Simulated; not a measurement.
## Cs3SeBr (built on the sites of a database entry of K3BrO): following an unstable mode

Which phase does Cs3SeBr (built on the sites of a database entry of K3BrO) fall into along its unstable mode, and how much energy does it gain?

Main program and level: unnamed code; DFT PBE, scalar-relativistic, plane waves, norm-conserving pseudopotentials.

This is a report of a sequence of runs, with most program output left out.

The structure was built from a prototype and need not be the compound's stable phase.

**1. Set-up**

Symmetry: Pm-3m, No. 221, cubic system. The conventional cell has a = 6.877 Å, b = 6.877 Å, c = 6.877 Å, α = 90.00°, β = 90.00°, γ = 90.00°. Cs has 2 Se at 3.44 Å nearest. Br has 12 Cs at 4.86 Å nearest. Se has 6 Cs at 3.44 Å nearest. Farther neighbours and most contacts between anions are not listed.

**2. The dispersion**

The cell comes from relaxations at this level that are not shown. Stability and thermal properties need the whole zone. Linear response on a 2×2×2 q mesh gives force constants as far as a supercell of that size would, and the tensors from the zone-centre run are typed in so that the long-range dipole term is interpolated apart.

input.yaml reads:

```yaml
crystal:
  lattice:
    - [6.8766895431, 0.0, 0.0]
    - [0.0, 6.8766895431, 0.0]
    - [0.0, 0.0, 6.8766895431]
  atoms:
    - { symbol: Cs, position: [0.0, 0.0, 0.5] }
    - { symbol: Cs, position: [0.0, 0.5, 0.0] }
    - { symbol: Cs, position: [0.5, 0.0, 0.0] }
    - { symbol: Br, position: [0.5, 0.5, 0.5] }
    - { symbol: Se, position: [0.0, 0.0, 0.0] }
kpoints:
  mp_grid: { grid: [4, 4, 4] }
hamiltonian:
  xc: pbe
  pseudopotentials: { kind: nc }
scf:
  occupations: { method: fixed }
output:
  eigenvalues: true
phonons:
  method: dfpt
  qmesh: [2, 2, 2]
  temperatures: { t_max: 1000, t_step: 50 }
  qpath:
    path:
      - [[0.0, 0.0, 0.0], [0.0, 0.5, 0.0], [0.5, 0.5, 0.0], [0.0, 0.0, 0.0], [0.5, 0.5, 0.5], [0.0, 0.5, 0.0]]
      - [[0.5, 0.5, 0.5], [0.5, 0.5, 0.0]]
    npoints: 10
  non_analytic_term:
    high_frequency_dielectric_tensor: [[2.7093, 0.0, 0.0], [0.0, 2.7093, 0.0], [0.0, 0.0, 2.7093]]
    born_effective_charges:
      - { species: Cs, tensor: [[0.9568, 0.0, 0.0], [0.0, 0.9568, 0.0], [0.0, 0.0, 1.7225]] }
      - { species: Cs, tensor: [[0.9568, 0.0, 0.0], [0.0, 1.7225, 0.0], [0.0, 0.0, 0.9568]] }
      - { species: Cs, tensor: [[1.7225, 0.0, 0.0], [0.0, 0.9568, 0.0], [0.0, 0.0, 0.9568]] }
      - { species: Br, tensor: [[-1.3272, 0.0, 0.0], [0.0, -1.3272, 0.0], [0.0, 0.0, -1.3272]] }
      - { species: Se, tensor: [[-2.3088, 0.0, 0.0], [0.0, -2.3088, 0.0], [0.0, 0.0, -2.3088]] }
    source: "zone-centre run at this cell"
```

Launch:

```
$ dft run input.yaml --threads 8 --pin off --max-ram 14336MiB --backend cpu --events-out ev --progress --plain --runs-dir out
```

It took 6.5 min on 8 threads of Arm Neoverse V2, shared host; peak memory 5.3 GiB; 50 min of CPU time.

This step gave:

```
gap on the k-mesh                                       : 1.145 eV
volume per atom                                         : 65.04 Å³
sum-rule residual before enforcement                    : 1.39e-4 eV/Å²
lowest frequency on the path                            : -37.50 cm⁻¹
point group                                             : m-3m
highest frequency on the path or at a solved wavevector : 128.2 cm⁻¹
highest optical mode at the zone centre (no LO-TO term) : 106.0 cm⁻¹
lowest optical zone-centre mode                         : -37.5 cm⁻¹
lowest mode on the q mesh (acoustic modes at Γ apart)   : -37.5 cm⁻¹
```

Frequencies (cm⁻¹) solved at each irreducible wavevector; negative means imaginary. Frequencies by wavevector, by row:

| q in reciprocal lattice units | star | mode 1 | mode 2 | mode 3 | mode 4 | mode 13 | mode 14 | mode 15 |
| --- | --- | --- | --- | --- | --- | --- | --- | --- |
| 0 0 0 | 1 | -37.5 | -37.5 | -37.5 | -21 | 106 | 106 | 106 |
| 0 0 -0.5 | 3 | -33.4 | -33.4 | -18.7 | -18.7 | 106.5 | 106.5 | 109.6 |
| 0 -0.5 -0.5 | 3 | -35.8 | -35.8 | -28.7 | -24.9 | 107 | 107.1 | 107.1 |
| -0.5 -0.5 -0.5 | 1 | -37.1 | -37.1 | -37.1 | -28.8 | 107.1 | 107.1 | 107.1 |

Interpolated from a 2×2×2 q mesh, with the LO-TO term (at Γ the limit along the path; where Γ stands inside the path, tables give the limit on arrival). The phonon branches at the labelled points (cm⁻¹):

| point | branch 1 | branch 2 | branch 3 | branch 4 | branch 12 | branch 13 | branch 14 | branch 15 |
| --- | --- | --- | --- | --- | --- | --- | --- | --- |
| Γ | -38 | -38 | -21 | -21 | 42 | 106 | 106 | 128 |
| halfway | -36 | -36 | -20 | -20 | 62 | 106 | 106 | 122 |
| X | -33 | -33 | -19 | -19 | 88 | 106 | 106 | 110 |
| halfway | -35 | -30 | -29 | -25 | 83 | 107 | 108 | 110 |
| M | -36 | -36 | -29 | -25 | 92 | 107 | 107 | 107 |
| halfway | -36 | -33 | -24 | -24 | 63 | 104 | 106 | 121 |
| Γ | -38 | -38 | -21 | -21 | 42 | 106 | 106 | 128 |
| halfway | -35 | -35 | -25 | -22 | 65 | 104 | 104 | 120 |
| R | -37 | -37 | -37 | -29 | 94 | 107 | 107 | 107 |
| halfway | -35 | -32 | -32 | -27 | 81 | 105 | 107 | 113 |
| X | -33 | -33 | -19 | -19 | 88 | 106 | 106 | 110 |
| jump to R | -37 | -37 | -37 | -29 | 94 | 107 | 107 | 107 |
| halfway | -36 | -36 | -32 | -29 | 88 | 107 | 107 | 109 |
| M | -36 | -36 | -29 | -25 | 92 | 107 | 107 | 107 |

Symmetry leaves 4 wavevectors to solve. The lowest mode among them, the acoustic zeros apart, lies at Γ and is imaginary, 37.5i cm⁻¹, so the energy falls along it.

**3. The mode frozen in, largest atomic shift 0 Å**

The mode followed lies at Γ with frequency 37.5i cm⁻¹ and is 3-fold degenerate, the softest among the wavevectors solved. At small amplitude the distorted cell has space group no. 38 by a symmetry search on the positions. The undistorted cell that holds it gives the zero of energy on the same k mesh.

input.yaml, the sections that differ from step 2:

```yaml
scf:
  occupations: { method: gaussian, width: 0.02 }
output:
  forces: true
  stress: true
  eigenvalues: true
# crystal, kpoints, hamiltonian: as in step 2
# phonons: removed
```

It took 3.4 s on 8 threads; peak memory 2.6 GiB; 24 s of CPU time.

This step gave:

* pressure: 3.84e-4 GPa
* energy from the undistorted cell: 0 meV/atom

At this level the gap is 1.15 eV on the k-mesh of the self-consistent run, which can miss the band edges.

**4. The mode frozen in, largest atomic shift 0.6 Å**

The atoms are moved along the unstable eigenvector, the largest shift by 0.6 Å, with the cell fixed.

input.yaml, the sections that differ from step 3:

```yaml
crystal:
  lattice:
    - [6.8766895431, 0.0, 0.0]
    - [0.0, 6.8766895431, 0.0]
    - [0.0, 0.0, 6.8766895431]
  atoms:
    - { symbol: Cs, position: [0.0, 0.0235950896, 0.4958061215] }
    - { symbol: Cs, position: [0.0, 0.4958061215, 0.0235950896] }
    - { symbol: Cs, position: [0.5, 0.0235950896, 0.0235950896] }
    - { symbol: Br, position: [0.5, 0.4383040246, 0.4383040246] }
    - { symbol: Se, position: [0.0, -0.0099364015, -0.0099364015] }
# kpoints, hamiltonian, scf, output: as in step 3
```

Elapsed: 8.6 s, on 8 threads; peak memory 2.5 GiB.

Numbers from this step:

- pressure: 0.001799 GPa
- gap on the k-mesh: 1.169 eV
- energy from the undistorted cell: -20.16 meV/atom

The energy, extrapolated to zero smearing, is -20.16 meV/atom against the undistorted cell.

The run ends at a pressure of 0.00 GPa, with forces up to 0.19 eV/Å.

**5. Energy along the mode, all amplitudes (two of the runs are shown above)**

An imaginary frequency means negative curvature, so the energy should fall and then rise again as anharmonic terms take over.

This step gave:

- depth at the lowest point sampled: 20.16 meV/atom
- largest atomic shift at that point: 0.6 Å

Energy from the parent against largest atomic shift:

| largest atomic shift (Å) | energy from the parent (meV/atom) |
| --- | --- |
| 0.000 | 0 |
| 0.040 | -0.1 |
| 0.080 | -0.401 |
| 0.140 | -1.23 |
| 0.220 | -3.00 |
| 0.320 | -6.25 |
| 0.450 | -12.0 |
| 0.600 | -20.2 |

Displacement at unit largest shift by atom:

| atom | x (Å) | y (Å) | z (Å) | size |
| --- | --- | --- | --- | --- |
| Cs1 | 0.000 | 0.270 | -0.048 | 0.274 |
| Cs2 | 0.000 | -0.048 | 0.270 | 0.274 |
| Cs3 | 0.000 | 0.270 | 0.270 | 0.382 |
| Br4 | 0.000 | -0.707 | -0.707 | 1.000 |
| Se5 | 0.000 | -0.114 | -0.114 | 0.161 |

The lowest of the steps tried is the last one, at 0.6 Å, 20.2 meV/atom below the parent; the bottom of the well need not coincide with a step.

**6. Relaxation from the frozen mode**

Starting from the lowest point found, all atoms and the cell are let go, so that strain and other modes of the same symmetry can join in.

input.yaml, as its differences from that of step 4:

```diff
@@ -17,3 +17,3 @@
 scf:
-  occupations: { method: gaussian, width: 0.02 }
+  occupations: { method: fixed }
 output:
@@ -22 +22,6 @@
   eigenvalues: true
+relax:
+  adjacent_minimum: "off"
+  f_tol: 0.002
+  max_steps: 120
+  cell: { stress_tol: 0.03 }
```

Run time: 2 min. Hardware: 8 threads; peak memory 2.8 GiB; 16 min of CPU time.

The steps of the relaxation:

| step | energy less that of the first step (eV) | largest force component (eV/Å) | pressure (GPa) | volume (Å³) |
| --- | --- | --- | --- | --- |
| 1 | 0.0000 | 0.1345 | 0.00 | 325.19 |
| 2 | -0.0192 | 0.1412 | -0.05 | 327.50 |
| 3 | -0.0814 | 0.1324 | -0.13 | 332.45 |
| 4 | -0.1294 | 0.0716 | -0.08 | 333.69 |
| 5 | -0.1559 | 0.0474 | -0.03 | 334.45 |
| 6 | -0.1573 | 0.0289 | 0.00 | 332.44 |
| 7 | -0.1591 | 0.0109 | -0.03 | 332.86 |
| 8 | -0.1593 | 0.0017 | 0.00 | 332.14 |
| 9 | -0.1594 | 0.0014 | 0.00 | 331.99 |
| 10 | -0.1594 | 0.0019 | 0.00 | 331.93 |
| 11 | -0.1594 | 0.0016 | 0.00 | 331.93 |
| 12* | -0.1599 | 0.0016 | 0.01 | 331.93 |

Relaxation steps marked * repeat the geometry before them on a plane-wave basis chosen anew for their cell, so energy and pressure can jump there.

Forces are held to the 4 operations that the run works with; a distortion that breaks them can't arise in this run.

| conventional cell, symmetrised | before | after | change |
| --- | --- | --- | --- |
| a (Å) | 6.877 | 6.841 | -0.5 % |
| b (Å) | 9.725 | 9.480 | -2.5 % |
| c (Å) | 9.725 | 10.235 | +5.2 % |
| volume (Å³/atom) | 65.04 | 66.39 | +2.1 % |

The atoms that moved most (Å, as changes of fractional coordinates times the final cell):

| atom | dx | dy | dz | length |
| --- | --- | --- | --- | --- |
| Br4 | 0.000 | -0.485 | -0.485 | 0.685 |
| Cs2 | 0.000 | 0.055 | 0.407 | 0.411 |
| Cs1 | 0.000 | 0.407 | 0.055 | 0.411 |
| Se5 | 0.000 | 0.028 | 0.028 | 0.040 |
| Cs3 | 0.000 | -0.006 | -0.006 | 0.008 |

The relaxed structure:

```cif
data_structure
_symmetry_space_group_name_H-M 'P 1'
_symmetry_Int_Tables_number 1
_cell_length_a 6.8413
_cell_length_b 6.9757
_cell_length_c 6.9757
_cell_angle_alpha 85.614
_cell_angle_beta 90.000
_cell_angle_gamma 90.000
_cell_volume 331.93
loop_
_atom_site_label
_atom_site_type_symbol
_atom_site_fract_x
_atom_site_fract_y
_atom_site_fract_z
_atom_site_occupancy
Cs1 Cs 0.00000 0.08178 0.50144 1
Cs2 Cs 0.00000 0.50144 0.08178 1
Cs3 Cs 0.50000 0.02283 0.02283 1
Br4 Br 0.50000 0.37135 0.37135 1
Se5 Se 0.00000 0.99397 0.99397 1
```

This step gave:

```yaml
pressure: 0.01048 GPa
gap_on_the_k_mesh: 1.070 eV
volume_per_atom: 66.39 Å³
```

The distorted start has space group Amm2; the relaxation ends in Amm2.

**7. The new phase in its own primitive cell**

The relaxed structure is symmetrised, reduced to its primitive cell and relaxed tightly, as its phonons need.

input.yaml, the sections that differ from step 6:

```yaml
crystal:
  lattice:
    - [6.8413004718, 0.0, 0.0]
    - [0.0, 4.7402250297, 5.1177143351]
    - [0.0, -4.7402250297, 5.1177143351]
  atoms:
    - { symbol: Cs, position: [0.0, 0.0817772858, 0.5014402429] }
    - { symbol: Cs, position: [0.0, 0.5014402429, 0.0817772858] }
    - { symbol: Cs, position: [0.5, 0.0228273333, 0.0228273333] }
    - { symbol: Br, position: [0.5, 0.3713483582, 0.3713483582] }
    - { symbol: Se, position: [0.0, 0.9939707035, 0.9939707035] }
relax:
  adjacent_minimum: "off"
  f_tol: 0.001
  max_steps: 60
  cell: { stress_tol: 0.01 }
# kpoints, hamiltonian, scf, output: as in step 6
```

Run time: 83 s. Hardware: 8 threads; peak memory 2.8 GiB.

Relaxation path:

| step | energy less that of the first step (eV) | largest force component (eV/Å) | pressure (GPa) | volume (Å³) |
| --- | --- | --- | --- | --- |
| 1 | 0.0000 | 0.0017 | 0.01 | 331.93 |
| 2 | 0.0000 | 0.0017 | 0.01 | 332.12 |
| 3 | -0.0001 | 0.0019 | 0.00 | 332.93 |
| 4 | -0.0001 | 0.0025 | 0.00 | 332.94 |
| 5 | -0.0001 | 0.0031 | 0.01 | 332.37 |
| 6 | -0.0001 | 0.0007 | 0.00 | 332.79 |
| 7 | -0.0001 | 0.0006 | 0.00 | 332.73 |
| 8* | -0.0001 | 0.0006 | 0.00 | 332.73 |

Relaxation steps marked * repeat the geometry before them on a plane-wave basis chosen anew for their cell, so energy and pressure can jump there. Relaxation step 5 was tried and not accepted.

Forces are held to the 4 operations that the run works with; a distortion that breaks them can't arise in this run.

| conventional cell, symmetrised | before | after | change |
| --- | --- | --- | --- |
| a (Å) | 6.841 | 6.841 | -0.0 % |
| b (Å) | 9.480 | 9.457 | -0.2 % |
| c (Å) | 10.235 | 10.286 | +0.5 % |
| volume (Å³/atom) | 66.39 | 66.55 | +0.2 % |

The atoms that moved most (Å, as changes of fractional coordinates times the final cell):

| atom | dx | dy | dz | length |
| --- | --- | --- | --- | --- |
| Cs3 | 0.000 | 0.000 | 0.012 | 0.012 |
| Cs2 | 0.000 | 0.008 | -0.005 | 0.009 |
| Cs1 | 0.000 | -0.008 | -0.005 | 0.009 |
| Br4 | 0.000 | 0.000 | -0.008 | 0.008 |
| Se5 | 0.000 | 0.000 | 0.007 | 0.007 |

Final coordinates:

```xyz
5
Lattice="6.8409 0.0000 0.0000 0.0000 4.7286 5.1430 0.0000 -4.7286 5.1430" Properties=species:S:1:pos:R:3 pbc="T T T"
Cs    0.0000   -1.9921    2.9942
Cs    0.0000    1.9921    2.9942
Cs    3.4205    0.0000    0.2467
Br    3.4205    0.0000    3.8120
Se    0.0000    0.0000   10.2305
```

Numbers from this step:

```yaml
pressure: 6.70e-4 GPa
gap_on_the_k_mesh: 1.067 eV
volume_per_atom: 66.55 Å³
direct_gap_on_mesh: 1.067 eV
```

The largest force component left is 0.59 meV/Å and the pressure is 0.001 GPa, within the tolerances set. The cell now holds 66.55 Å³/atom.

**8. Summary of results**

```json
{"unstable mode of the parent": "q = (0, 0, 0), 38i cm⁻¹", "depth at the lowest point sampled": "20.2 meV/atom", "largest atomic shift at that point": "0.6 Å", "space group reached (within 0.01 Å)": "Amm2", "energy gained over the parent (first relaxation, on the mesh of the frozen mode)": "52.1 meV/atom", "volume per atom, phase reached": "66.5 Å³", "gap on the k-mesh, phase reached": "1.07 eV"}
```

What this shows: Along this mode the structure falls into Amm2, 52.1 meV/atom below the parent. At the parent's cell the well is 20.16 meV/atom deep on the steps tried, with its lowest point at a shift of 0.6 Å. That is the last step tried, so the steps alone don't bracket the bottom of the well. Relaxing atoms and cell changes the gain by +31.97 meV/atom against the lowest step (energies at zero smearing). Most of the total comes from this relaxation. The modes of the phase reached were not computed on this path. Of the 4 patterns followed to their end from this parent, this one reaches the lowest energy. Each path keeps the symmetry of its pattern, so a lower phase may lie along a pattern not tried. Spin-orbit coupling is left out, which can matter for the heavy elements here. The starting cell was built on a prototype and not taken from a measurement, so the phase need not exist.

[Logs are printed without paths, hosts, clocks, repeated set-up lines and the standing remarks that a program may print on its own settings, such as how far it seeks lower states.]

[Hosts, paths, dates, database ids (printed as entryN), source tags and the programs' standing remarks are cut or masked in the printed files.]
